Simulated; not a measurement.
# Direct or indirect: HfSeO sheet (P3m1)

```
CELL_PARAMETERS angstrom
3.46550 0.00000 0.00000
-1.73275 3.00121 0.00000
0.00000 0.00000 29.22332
ATOMIC_POSITIONS crystal
Hf 0.66667 0.33333 0.33649
Se 0.00000 0.00000 0.27672
O 0.33333 0.66667 0.36412
```

Method: PBE, independent particles, without spin-orbit coupling, line width 0.05 eV (Gaussian). The band structure gives a fundamental gap of 1.15 eV. The spectrum of vertical transitions near the edge:

```json
{"E (eV)": "0.66", "absorbance (%), E ∥ xy": "0.00"}
{"E (eV)": "0.78", "absorbance (%), E ∥ xy": "0.00"}
{"E (eV)": "0.90", "absorbance (%), E ∥ xy": "0.00"}
{"E (eV)": "1.02", "absorbance (%), E ∥ xy": "0.00"}
{"E (eV)": "1.14", "absorbance (%), E ∥ xy": "0.00"}
{"E (eV)": "1.26", "absorbance (%), E ∥ xy": "0.00"}
{"E (eV)": "1.38", "absorbance (%), E ∥ xy": "0.00"}
{"E (eV)": "1.50", "absorbance (%), E ∥ xy": "0.00"}
{"E (eV)": "1.62", "absorbance (%), E ∥ xy": "0.05"}
{"E (eV)": "1.74", "absorbance (%), E ∥ xy": "4.80"}
{"E (eV)": "1.86", "absorbance (%), E ∥ xy": "6.64"}
{"E (eV)": "1.98", "absorbance (%), E ∥ xy": "6.74"}
{"E (eV)": "2.10", "absorbance (%), E ∥ xy": "7.14"}
{"E (eV)": "2.22", "absorbance (%), E ∥ xy": "7.94"}
{"E (eV)": "2.34", "absorbance (%), E ∥ xy": "9.38"}
{"E (eV)": "2.46", "absorbance (%), E ∥ xy": "10.89"}
{"E (eV)": "2.58", "absorbance (%), E ∥ xy": "14.64"}
{"E (eV)": "2.70", "absorbance (%), E ∥ xy": "9.79"}
{"E (eV)": "2.82", "absorbance (%), E ∥ xy": "6.86"}
{"E (eV)": "2.94", "absorbance (%), E ∥ xy": "5.26"}
```

Question: Is the gap direct or indirect, and about where do vertical transitions set in?

Answer: Indirect, by the band path, whose least direct gap is 1.73 eV. The curves fit this: they stay near zero above 1.15 eV and rise only from about 1.7 eV, though a forbidden direct transition would look alike. Lines are broadened by 0.05 eV, which spreads the edge, and phonons, which would give weak absorption from the fundamental gap up, are left out.

Cells made by substitution are models, which may or may not match a known phase.

Run times and hardware (PBE, HfSeO, 3 atoms, k-mesh 9×9×1, cutoff 420 eV), all on 4 threads of Intel Xeon Platinum 8559C (Emerald Rapids), shared host:

| run | dense mesh | wall time |
| --- | --- | --- |
| cell relaxation | – | 12 s |
| SCF and bands | – | 5 s |
| SCF and optical response | 15×15×1 | 29 s |

[Logs are printed without paths, hosts, clocks, repeated set-up lines and the standing remarks that a program may print on its own settings, such as how far it seeks lower states.]
